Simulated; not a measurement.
**1T-GeClBr monolayer in a perpendicular field**

Aim: how the 1T-GeClBr monolayer screens a field along its normal, and what the field does to its bands. A positive field points along +c.

Program: an electronic-structure code. Level of theory: plane-wave DFT, PBEsol-D3(BJ), built-in PAW, in the first sound run; inputs show where later runs differ. Results are calculated unless marked as measured.

## (1) Starting point

The cell holds 3 atoms: 1 Br, 1 Ge and 1 Cl. Cell: a = 3.164 Å, b = 3.164 Å, c = 36.384 Å, α = 90.0°, β = 90.0°, γ = 120.0°. Vacuum lies along c.

## (2) Relaxing the slab

The starting cell is a guess, so the in-plane lattice and the atoms are relaxed first, with the slab cut off from its images along the normal.

Contents of input.yaml:

```yaml
crystal:
  lattice:
    - [3.16364, 0.0, 0.0]
    - [-1.58182, 2.7397926084, 0.0]
    - [0.0, 0.0, 36.3844938969]
  atoms:
    - { symbol: Br, position: [0.6666666667, 0.3333333333, 0.4631093687] }
    - { symbol: Ge, position: [0.0, 0.0, 0.5041833057] }
    - { symbol: Cl, position: [0.3333333333, 0.6666666667, 0.5368906313] }
  periodic: [true, true, false]
kpoints:
  mp_grid: { grid: [12, 12, 1] }
hamiltonian:
  xc: pbesol
  dispersion: d3bj
scf:
  occupations: { method: fermi_dirac, width: 0.05 }
  convergence: { dr2_threshold: 1.0e-09 }
relax:
  f_tol: 0.004
  max_steps: 90
  cell: {}
output:
  write_potential: true
  write_density: true
  volumetric_format: npy
```

Run with:

```
$ dft run input.yaml --threads 2 --pin off --max-ram 3072MiB --backend cpu --events-out ev --progress --plain --runs-dir out
```

Numbers of over 12 decimals in the logs are rounded to 6 here.

Log:

```text
Warning: relax.cell: scf.convergence.dr2_threshold = 1e-9 eV is looser than the 1.86455400553e-10 eV advised for a relaxation that steers and ends on the stress (1e-10 eV for each atom of the cell: 3, times the square of relax.cell.stress_2d_tol = 0.05 N/m over 12.7 Å (the atoms' height at the walk's start and 5 Å past either face), 3.942e-2 GPa, over a crystal's default 0.05). What an SCF threshold leaves in a stress goes as its square root, and in the free energy as the threshold itself, and one threshold admits the most on a small cell: [figures from the program's tests cut] Set scf.convergence.dr2_threshold to 1.86455400553e-10 eV or tighter. [rest of the remark cut]
Engine: dft, x86_64-unknown-linux-gnu
Pseudopotentials: kind: paw
Pseudopotential: Br, paw, valence charge 7, recommended cutoff 420 eV (normal), Br.paw
Pseudopotential: Ge, paw, valence charge 14, recommended cutoff 420 eV (normal), Ge.paw
Pseudopotential: Cl, paw, valence charge 7, recommended cutoff 420 eV (normal), Cl.paw
Functional definition: PBEsol
  exchange = pbesol_x
  correlation = pbesol_c
Crystal: 3 atoms, lattice volume = 315.371 Å³
Basis set: ecut = 420 eV, 6073 PW (Γ), exchange–correlation on 48×48×500 points (8 copies of the dense FFT grid, shifted against one another)
Bands: 18, of which v1, the nominal top of the filled ones, is band 14 counted from 1 (13 counted from 0)
Symmetry: 6 space group operations
Space group: P3m1 (ITA 156), of the structure as read, at distance tolerance 6.8e-5 Å
k-points: 19 of 144 (time reversal used)
Non-local potential: Br, projectors of the file, l = 0: 2, l = 1: 2, l = 2: 2
Non-local potential: Ge, projectors of the file, l = 0: 2, l = 1: 2, l = 2: 3, l = 3: 1
Non-local potential: Cl, projectors of the file, l = 0: 2, l = 1: 2, l = 2: 2
PAW form: soft (Blöchl's): semilocal exchange-correlation on the pseudo side does not see the compensation charge
PAW frozen core: Br, regenerated for the run's functional, and the local potential with it (the file was generated under x = pbe(κ = 0.804, μ = 0.219515), c = pbe(β = 0.066725))
PAW frozen core: Ge, regenerated for the run's functional, and the local potential with it (the file was generated under x = pbe(κ = 0.804, μ = 0.219515), c = pbe(β = 0.066725))
PAW frozen core: Cl, regenerated for the run's functional, and the local potential with it (the file was generated under x = pbe(κ = 0.804, μ = 0.219515), c = pbe(β = 0.066725))
PAW one-centre angular grid: Br, 110 points (default); XC on 64 Gauss nodes
PAW one-centre angular grid: Ge, 590 points (default); XC on 64 Gauss nodes
PAW one-centre angular grid: Cl, 110 points (default); XC on 64 Gauss nodes
Initial density: superposition of atomic densities (neutral atoms: chi_scale 0, normalization atom), corrected by the library's trained network
Initial wavefunctions: pseudopotential atomic-orbital guess
Functional: x = pbesol(κ = 0.804, μ = 0.123457), c = pbesol(β = 0.046)
SCF iter   1: F=—  HF=-8048.486848 eV  |F-HF|=—  |Δ(HF+E_count)|=         —  Δρ=2.94e-3  dr2=2.53e-2  ethr=1.77e-3  ⟨swp⟩=17.2  Hψ=3663  notcnv=0
preconditioner: auto → Resta (q_TF=auto, 1.822 Å⁻¹)  ε∞=1.5  [insulator: Δε(μ)=1.252 eV  Ē_g=12.199 eV  σ=0.050 eV  W_gap=1.00  n_scr=20 (ndim 8)  ℏωp=8.7 eV  f_vac=0.818  D(μ)=0.00/eV (n_scr^D=0)  ε∞_Penn≈1.5  vacuum switching on, ρ_ref=1.1e-2 e/Å³]
SCF iter   2: F=—  HF=-8048.483143 eV  |F-HF|=—  |Δ(HF+E_count)|=   3.71e-3  Δρ=1.43e-3  dr2=3.13e-3  ethr=9.04e-5  ⟨swp⟩=4.1  Hψ=1040  notcnv=0
SCF iter   3: F=—  HF=-8048.484764 eV  |F-HF|=—  |Δ(HF+E_count)|=   1.62e-3  Δρ=4.74e-4  dr2=3.85e-3  ethr=1.12e-5  ⟨swp⟩=2.8  Hψ=773  notcnv=0
SCF iter   4: F=—  HF=-8048.485307 eV  |F-HF|=—  |Δ(HF+E_count)|=   5.43e-4  Δρ=4.89e-4  dr2=7.25e-3  ethr=1.12e-5  ⟨swp⟩=3.4  Hψ=737  notcnv=0
SCF iter   5: F=—  HF=-8048.484798 eV  |F-HF|=—  |Δ(HF+E_count)|=   5.09e-4  Δρ=1.69e-4  dr2=5.02e-4  ethr=1.12e-5  ⟨swp⟩=2.3  Hψ=422  notcnv=0
SCF iter   6: F=—  HF=-8048.484808 eV  |F-HF|=—  |Δ(HF+E_count)|=   1.01e-5  Δρ=3.97e-5  dr2=1.20e-5  ethr=1.79e-6  ⟨swp⟩=2.5  Hψ=507  notcnv=0
SCF iter   7: F=—  HF=-8048.484818 eV  |F-HF|=—  |Δ(HF+E_count)|=   1.04e-5  Δρ=2.19e-5  dr2=1.29e-6  ethr=4.28e-8  ⟨swp⟩=3.2  Hψ=763  notcnv=0
SCF iter   8: F=—  HF=-8048.484747 eV  |F-HF|=—  |Δ(HF+E_count)|=   7.06e-5  Δρ=1.63e-5  dr2=7.96e-7  ethr=4.60e-9  ⟨swp⟩=3.1  Hψ=797  notcnv=0
SCF iter   9: F=—  HF=-8048.484747 eV  |F-HF|=—  |Δ(HF+E_count)|=   3.80e-7  Δρ=7.61e-6  dr2=1.78e-7  ethr=2.84e-9  ⟨swp⟩=2.2  Hψ=615  notcnv=0
SCF iter  10: F=—  HF=-8048.484747 eV  |F-HF|=—  |Δ(HF+E_count)|=   9.54e-8  Δρ=1.75e-6  dr2=9.32e-9  ethr=6.35e-10  ⟨swp⟩=2.7  Hψ=705  notcnv=0
SCF iter  11: F=-8048.484747 eV  HF=-8048.484747 eV  |F-HF|=5.60e-10  |Δ(HF+E_count)|=   1.34e-9  Δρ=2.89e-7  dr2=1.57e-10  ethr=3.57e-12  ⟨swp⟩=11.6  Hψ=3467  notcnv=0
SCF 1 converged in 11 iterations: F = -8048.484747 eV  dr2 = 1.57e-10
  greatest PAW one-centre occupation: 0.999 electrons in one spin orbital (limit 2), on the Ge atom at site 1 (counted from 0), in its partial waves of l = 2
relax step   1: F+E_penalty+E_count = -8048.48474700 eV  Δ(F+E_penalty+E_count) = +0.000e0 eV  max|allowed force component| = 6.549e0 eV/Å  Δτ_max = 0.0000 Å  P = +39.424 N/m  Ω = 315.371 Å³  fix = [c, alpha, beta]  reactions: c +0.000 N/m  (11 SCF iters, accepted)
Crystal: 3 atoms, lattice volume = 332.174 Å³
Basis set: ecut = 420 eV, 6613 PW (Γ), exchange–correlation on 48×48×500 points (8 copies of the dense FFT grid, shifted against one another)
Initial density: handed on by an earlier stage of this run
Initial wavefunctions: those handed on with the density
iter 1 solved again at ethr=9.53e-4 eV; its pass at ethr=3.10e-3 eV (dr2=2.67e-1 eV) is discarded
SCF iter   1: F=—  HF=-8051.132720 eV  |F-HF|=—  |Δ(HF+E_count)|=         —  Δρ=4.79e-3  dr2=2.66e-1  ethr=9.53e-4  ⟨swp⟩=1.9  Hψ=2822  notcnv=0
preconditioner: auto → Resta (q_TF=auto, 1.807 Å⁻¹)  ε∞=1.5  [insulator: Δε(μ)=2.088 eV  Ē_g=11.851 eV  σ=0.050 eV  W_gap=1.00  n_scr=20 (ndim 8)  ℏωp=8.6 eV  f_vac=0.807  D(μ)=0.00/eV (n_scr^D=0)  ε∞_Penn≈1.5  vacuum switching on, ρ_ref=1.0e-2 e/Å³]
SCF iter   2: F=—  HF=-8051.130540 eV  |F-HF|=—  |Δ(HF+E_count)|=   2.18e-3  Δρ=3.61e-3  dr2=4.52e-1  ethr=9.51e-4  ⟨swp⟩=4.4  Hψ=836  notcnv=0
SCF iter   3: F=—  HF=-8051.091640 eV  |F-HF|=—  |Δ(HF+E_count)|=   3.89e-2  Δρ=2.06e-3  dr2=8.93e-2  ethr=9.51e-4  ⟨swp⟩=3.9  Hψ=774  notcnv=0
SCF iter   4: F=—  HF=-8051.083064 eV  |F-HF|=—  |Δ(HF+E_count)|=   8.58e-3  Δρ=1.16e-3  dr2=5.64e-3  ethr=3.19e-4  ⟨swp⟩=3.2  Hψ=549  notcnv=0
[...]
relax step   5: F+E_penalty+E_count = -8052.99986061 eV  Δ(F+E_penalty+E_count) = -1.195e-1 eV  max|allowed force component| = 2.755e-1 eV/Å  Δτ_max = 0.0985 Å  P = +1.363 N/m  Ω = 434.411 Å³  energy of the carried Pulay correction = -3.532e-3 eV  fix = [c, alpha, beta]  reactions: c +0.000 N/m  (9 SCF iters, accepted)
relax step   6: F+E_penalty+E_count = -8053.01515452 eV  Δ(F+E_penalty+E_count) = -1.529e-2 eV  max|allowed force component| = 9.342e-2 eV/Å  Δτ_max = 0.0112 Å  P = +0.231 N/m  Ω = 443.156 Å³  energy of the carried Pulay correction = -3.749e-3 eV  fix = [c, alpha, beta]  reactions: c +0.000 N/m  (8 SCF iters, accepted)
relax step   7: F+E_penalty+E_count = -8053.01654824 eV  Δ(F+E_penalty+E_count) = -1.394e-3 eV  max|allowed force component| = 1.176e-2 eV/Å  Δτ_max = 0.0148 Å  P = +0.011 N/m  Ω = 443.218 Å³  energy of the carried Pulay correction = -3.750e-3 eV  fix = [c, alpha, beta]  reactions: c +0.000 N/m  (7 SCF iters, accepted)
relax step   8: F+E_penalty+E_count = -8053.01656163 eV  Δ(F+E_penalty+E_count) = -1.339e-5 eV  max|allowed force component| = 7.240e-3 eV/Å  Δτ_max = 0.0020 Å  P = -0.002 N/m  Ω = 443.144 Å³  energy of the carried Pulay correction = -3.748e-3 eV  fix = [c, alpha, beta]  reactions: c -0.000 N/m  (6 SCF iters, accepted)
relax step   9: F+E_penalty+E_count = -8053.01656483 eV  Δ(F+E_penalty+E_count) = -3.195e-6 eV  max|allowed force component| = 1.011e-4 eV/Å  Δτ_max = 0.0005 Å  P = +0.000 N/m  Ω = 443.116 Å³  energy of the carried Pulay correction = -3.748e-3 eV  fix = [c, alpha, beta]  reactions: c +0.000 N/m  (6 SCF iters, accepted)
relax step  10: F+E_penalty+E_count = -8053.07812420 eV  Δ(F+E_penalty+E_count) = -6.156e-2 eV  max|allowed force component| = 1.510e-3 eV/Å  Δτ_max = 0.0000 Å  P = +1.132 N/m  Ω = 443.116 Å³  fix = [c, alpha, beta]  reactions: c +0.000 N/m  stress off target by 1.13e0 N/m on what of the cell is left free  SCF on the basis re-selected at this cell (its energy is not comparable with the rows above)  (9 SCF iters)
relax step  11: F+E_penalty+E_count = -8053.09914853 eV  Δ(F+E_penalty+E_count) = -2.102e-2 eV  max|allowed force component| = 1.036e-2 eV/Å  Δτ_max = 0.0341 Å  P = +0.441 N/m  Ω = 458.840 Å³  energy of the carried Pulay correction = -2.884e-4 eV  fix = [c, alpha, beta]  reactions: c +0.000 N/m  (8 SCF iters, accepted)
relax step  12: F+E_penalty+E_count = -8053.10370372 eV  Δ(F+E_penalty+E_count) = -4.555e-3 eV  max|allowed force component| = 1.239e-3 eV/Å  Δτ_max = 0.0272 Å  P = +0.033 N/m  Ω = 470.268 Å³  energy of the carried Pulay correction = -5.746e-4 eV  fix = [c, alpha, beta]  reactions: c +0.000 N/m  (8 SCF iters, accepted)
iter 1 solved again at ethr=1.02e-6 eV; its pass at ethr=3.10e-3 eV (dr2=2.86e-4 eV) is discarded
SCF iter   1: F=—  HF=-8053.088166 eV  |F-HF|=—  |Δ(HF+E_count)|=         —  Δρ=3.44e-4  dr2=1.35e-5  ethr=1.02e-6  ⟨swp⟩=4.8  Hψ=4017  notcnv=0
preconditioner: auto → Resta (q_TF=auto, 1.705 Å⁻¹)  ε∞=1.5  [insulator: Δε(μ)=2.482 eV  Ē_g=10.243 eV  σ=0.050 eV  W_gap=1.00  n_scr=18 (ndim 8)  ℏωp=7.3 eV  f_vac=0.810  D(μ)=0.00/eV (n_scr^D=0)  ε∞_Penn≈1.5  vacuum switching on, ρ_ref=7.6e-3 e/Å³]
SCF iter   2: F=—  HF=-8053.098366 eV  |F-HF|=—  |Δ(HF+E_count)|=   1.02e-2  Δρ=1.72e-4  dr2=4.04e-6  ethr=4.83e-8  ⟨swp⟩=3.4  Hψ=739  notcnv=0
SCF iter   3: F=—  HF=-8053.103375 eV  |F-HF|=—  |Δ(HF+E_count)|=   5.01e-3  Δρ=4.63e-5  dr2=6.80e-6  ethr=1.44e-8  ⟨swp⟩=3.2  Hψ=668  notcnv=0
SCF iter   4: F=—  HF=-8053.103963 eV  |F-HF|=—  |Δ(HF+E_count)|=   5.88e-4  Δρ=1.72e-5  dr2=1.91e-6  ethr=1.44e-8  ⟨swp⟩=2.1  Hψ=462  notcnv=0
SCF iter   5: F=—  HF=-8053.104055 eV  |F-HF|=—  |Δ(HF+E_count)|=   9.15e-5  Δρ=6.42e-6  dr2=3.23e-8  ethr=6.82e-9  ⟨swp⟩=1.8  Hψ=406  notcnv=0
SCF iter   6: F=—  HF=-8053.104089 eV  |F-HF|=—  |Δ(HF+E_count)|=   3.43e-5  Δρ=1.31e-6  dr2=4.21e-9  ethr=1.15e-10  ⟨swp⟩=3.4  Hψ=662  notcnv=0
SCF iter   7: F=-8053.104092 eV  HF=-8053.104092 eV  |F-HF|=1.72e-7  |Δ(HF+E_count)|=   2.98e-6  Δρ=2.31e-7  dr2=3.13e-10  ethr=3.57e-12  ⟨swp⟩=17.6  Hψ=3036  notcnv=0
SCF 13 converged in 7 iterations: F = -8053.104092 eV  dr2 = 3.13e-10
relax step  13: F+E_penalty+E_count = -8053.10409231 eV  Δ(F+E_penalty+E_count) = -3.886e-4 eV  max|allowed force component| = 1.278e-3 eV/Å  Δτ_max = 0.0000 Å  P = +0.025 N/m  Ω = 470.268 Å³  fix = [c, alpha, beta]  reactions: c +0.000 N/m  stress off target by 2.53e-2 N/m on what of the cell is left free  SCF on the basis re-selected at this cell (its energy is not comparable with the rows above)  (7 SCF iters)
basis re-selected at this cell: Δ(F+E_penalty+E_count) = -3.886e-4 eV, ΔP = -0.007 N/m vs the last step (what re-selecting the basis moved, of the pressure what is left beyond the Pulay correction that the steps carried, after the strain that the cell walked since its last selection, with what the two solves' SCF thresholds leave and, on support functions, any second-order correction that the steps lacked; it is no m [...]
WARN: The input density's exchange-correlation potential varies sharply where the density is thin. Do not read a vacuum level from v_tot or v_xc, or from such a field of the output density. On a cell that repeats whose density bears no net charge and no dipole along the vacuum's axis use v_es (v_loc + v_h of the components); under efield.dipole_correction with no amplitude use v_es + v_field, which holds any external [...]
SCF converged after 7 iterations
Free energy (F): -8053.104092 eV
Harris-Foulkes:  -8053.104092 eV  (|F-HF|=1.72e-7)
Internal energy: -8053.104092 eV  (E = F + TS)
E sigma→0 (E₀):  -8053.104092 eV
Fermi energy:    -5.248486 eV
--- Per-component energies (eV) ---
  E_band       = -520.259565
  E_kinetic    = 401.780678
  E_local      = -45279.944175  (includes V_loc(G=0)·N_el)
  E_nonlocal   = 512.742190
  E_hartree    = 22220.166226
  E_xc         = -441.208438
  E_vxc        = -287.933143  (∫ρ·V_xc dr)
  E_paw        = -4815.664909  (= ΣΔE_a)
  E_vpaw       = -307.237363  (= ΣTr[D̂ρ^β])
  E_aug_tail   = 0.000416  (compensation charges beyond the density's cutoff)
  E_ewald      = 19348.315886
  E_disp       = -0.380605  (pairwise vdW)
  E_core_change = 1.088639  (= ΣΔE_core)
  E_smearing   = -0.000000  (= −TS)
  E_closure    = -0.000000  (closes the sum)
  Σ components = -8053.104092   (vs F -8053.104092, Δ=0.00e0)
--- Forces (eV/Å), atoms counted from 1 ---
  atom   1  Br     0.00000000     0.00000000     0.00127855
  atom   2  Ge    -0.00000000     0.00000000    -0.00049983
  atom   3  Cl    -0.00000000    -0.00000000    -0.00077662
  max |Σ_I F_I| component: 2.10e-6 eV/Å
--- 2D stress c σ (N/m, compression-positive) ---
        0.025250      -0.000000      -0.000000
       -0.000000       0.025250      -0.000000
       -0.000000      -0.000000       0.000000
  P = ½ c Tr σ = 0.0253 N/m
--- Band table (eV; the first three rows and the last of 19) ---
  k-point 0: bands = [... 10 lower, -8.5739, -7.7796, -7.7796, -7.0974, -4.0898, -2.7284, -2.7284, -0.5038]
  k-point 1: bands = [... 10 lower, -8.5593, -8.1057, -7.8042, -6.8518, -3.8185, -2.8219, -2.6479, -0.3932]
  k-point 2: bands = [... 10 lower, -8.6970, -8.4820, -7.8746, -6.6176, -3.4490, -2.7032, -2.4525, -0.1449]
  k-point 18: bands = [... 10 lower, -10.0366, -8.5695, -8.4240, -6.6631, -2.3538, -2.1746, -1.5818, 1.9263]
--- Relaxed structure (11 steps of the walk, 11 accepted, 2 SCFs on fresh bases) ---
  F+E_penalty+E_count = -8053.10409231 eV   max|allowed force component| = 1.278e-3 eV/Å   (the final SCF, on the basis selected at the relaxed cell)
  cell:  # Å, volume = 470.2675 Å³
    - [3.863216, 0, 0]
    - [-1.931608, 3.345643, 0]
    - [0, 0, 36.3844938969]
  atoms:
    - { symbol: Br, position: [0.666667, 0.333333, 0.457781] }
    - { symbol: Ge, position: [-2.1065934162081328e-19, -4.21318683241627e-19, 0.503326] }
    - { symbol: Cl, position: [0.333333, 0.666667, 0.543076] }
```

Run time: 70 s. Hardware: 2 threads of Intel Xeon 6975P-C (Granite Rapids), shared host; peak memory 0.83 GiB; 2.2 min of CPU time.

Step by step:

```csv
step,energy less that of the first step (eV),largest force component (eV/Å),volume (Å³)
1,0.0000,6.5489,315.37
2,-2.5988,3.9155,332.17
3,-4.0505,0.7689,364.40
4,-4.3956,0.2587,398.19
5,-4.5151,0.2755,434.41
6,-4.5304,0.0934,443.16
7,-4.5318,0.0118,443.22
8,-4.5318,0.0072,443.14
9,-4.5318,0.0001,443.12
10*,-4.5934,0.0015,443.12
11,-4.6144,0.0104,458.84
12,-4.6190,0.0012,470.27
13*,-4.6193,0.0013,470.27
```

Relaxation steps marked * repeat the geometry before them on a plane-wave basis chosen anew for their cell, so energy and pressure can jump there.

Forces are held to the 6 operations that the run works with; a distortion that breaks them can't arise in this run.

| cell as run | before | after | change |
| --- | --- | --- | --- |
| a (Å) | 3.164 | 3.863 | +22.1 % |
| b (Å) | 3.164 | 3.863 | +22.1 % |

The atoms that moved most (Å, along periodic axes as changes of fractional coordinates times the final cell, across vacuum about the mean position):

```csv
atom,dx,dy,dz,length
Cl3,0.000,0.000,0.225,0.225
Br1,0.000,0.000,-0.194,0.194
Ge2,0.000,0.000,-0.031,0.031
```

Final coordinates:

```
Br Ge Cl
1.0
     3.86322    0.00000    0.00000
    -1.93161    3.34564    0.00000
     0.00000    0.00000   36.38449
Br Ge Cl
1 1 1
Cartesian
  1.9316 1.1152 16.6561
  0.0000 0.0000 18.3133
  0.0000 2.2304 19.7596
```

This step gave:

```yaml
gap_on_the_k_mesh: 2.482 eV
```

The lattice constant a goes from 3.164 to 3.863 Å.

[end of part 1 of 4]

[Logs are printed without paths, hosts, clocks, repeated set-up lines and the standing remarks that a program may print on its own settings, such as how far it seeks lower states.]

[Hosts, paths, dates, database ids (printed as entryN), source tags and the programs' standing remarks are cut or masked in the printed files.]

[Maps of the electrostatic potential energy from the program leave out the sawtooth potential of an applied field or a dipole correction, so their vacuum need not be flat; planar profiles and work functions include it.]
